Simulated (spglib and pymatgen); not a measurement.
# AlPt$_{2}$ in Pnma

```cif
data_Al4Pt8
_chemical_formula_sum 'Al4 Pt8'
_space_group_name_H-M_alt 'Pnma'
_space_group_IT_number 62
_space_group_name_Hall '-P 2ac 2n'
_cell_length_a 5.41251
_cell_length_b 4.07676
_cell_length_c 7.94356
_cell_angle_alpha 90.000
_cell_angle_beta 90.000
_cell_angle_gamma 90.000
loop_
_atom_site_label
_atom_site_type_symbol
_atom_site_symmetry_multiplicity
_atom_site_Wyckoff_symbol
_atom_site_fract_x
_atom_site_fract_y
_atom_site_fract_z
_atom_site_occupancy
Al1 Al 4 c 0.18810 0.25000 0.10310 1
Pt1 Pt 4 c 0.04546 0.25000 0.79056 1
Pt2 Pt 4 c 0.15879 0.25000 0.43086 1
```

Problem. How many optical modes are there at Γ, of which symmetry, and which show in IR and Raman spectra?

Solution. Point group mmm, 12 atoms in the primitive cell, 36 modes. Γ = 6Ag + 3B1g + 6B2g + 3B3g + 3Au + 6B1u + 3B2u + 6B3u. Acoustic: B1u + B2u + B3u. IR active: 5B1u + 2B2u + 5B3u. Raman active: 6Ag + 3B1g + 6B2g + 3B3g. Silent: 3Au. (Labels as in phonopy's character tables, standard setting.)

The structure is the DFT-relaxed one (GGA, GGA+U or r2SCAN) of Materials Project entry mp-16526. (spglib and pymatgen; tolerance 0.01 Å.)
